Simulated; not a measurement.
Dissociation curve of CH (cation, charge +1), singlet.

- CASSCF(4,5)/cc-pVDZ
- RCCSD = CCSD on RHF/cc-pVDZ, frozen core

The active space was taken from AVAS on the full valence shells. The lowest solution found at each distance is kept, so the active orbitals can change their character along the curve. Natural occupation numbers of the active orbitals and the T1 diagnostic of RCCSD:

```json
[
 {"R / Å": "0.84", "occupations": "1.99 1.86 0.07 0.07 0.01", "T1": "0.009"},
 {"R / Å": "0.92", "occupations": "1.99 1.86 0.07 0.07 0.01", "T1": "0.009"},
 {"R / Å": "0.97", "occupations": "1.99 1.87 0.07 0.07 0.01", "T1": "0.010"},
 {"R / Å": "1.04", "occupations": "1.98 1.87 0.07 0.07 0.02", "T1": "0.010"},
 {"R / Å": "1.07", "occupations": "1.98 1.87 0.07 0.07 0.02", "T1": "0.010"},
 {"R / Å": "1.09", "occupations": "1.98 1.87 0.06 0.06 0.02", "T1": "0.011"},
 {"R / Å": "1.14", "occupations": "1.98 1.87 0.06 0.06 0.02", "T1": "0.011"},
 {"R / Å": "1.17", "occupations": "1.98 1.87 0.06 0.06 0.02", "T1": "0.012"},
 {"R / Å": "1.19", "occupations": "1.98 1.87 0.06 0.06 0.03", "T1": "0.012"},
 {"R / Å": "1.26", "occupations": "1.97 1.87 0.06 0.06 0.03", "T1": "0.013"},
 {"R / Å": "1.33", "occupations": "1.96 1.87 0.06 0.06 0.04", "T1": "0.014"},
 {"R / Å": "1.42", "occupations": "1.95 1.87 0.06 0.06 0.05", "T1": "0.016"},
 {"R / Å": "1.55", "occupations": "1.94 1.87 0.08 0.06 0.06", "T1": "0.020"},
 {"R / Å": "1.71", "occupations": "1.92 1.85 0.12 0.06 0.06", "T1": "0.026"},
 {"R / Å": "1.88", "occupations": "1.91 1.81 0.17 0.05 0.05", "T1": "0.036"},
 {"R / Å": "2.05", "occupations": "1.91 1.74 0.24 0.05 0.05", "T1": "0.049"},
 {"R / Å": "2.31", "occupations": "1.91 1.62 0.38 0.05 0.05", "T1": "—"},
 {"R / Å": "2.50", "occupations": "1.91 1.52 0.48 0.05 0.05", "T1": "—"},
 {"R / Å": "2.81", "occupations": "1.91 1.36 0.64 0.05 0.05", "T1": "—"},
 {"R / Å": "3.06", "occupations": "1.91 1.26 0.74 0.05 0.05", "T1": "—"}
]
```

Dashes: no converged value, or the column stops at the first point that the program doubted or that broke a chosen test of continuity, which isn't proof of a fault.

The T1 diagnostic of CCSD on the restricted reference of RCCSD exceeds 0.045 at 2.05 to 4.49 Å.
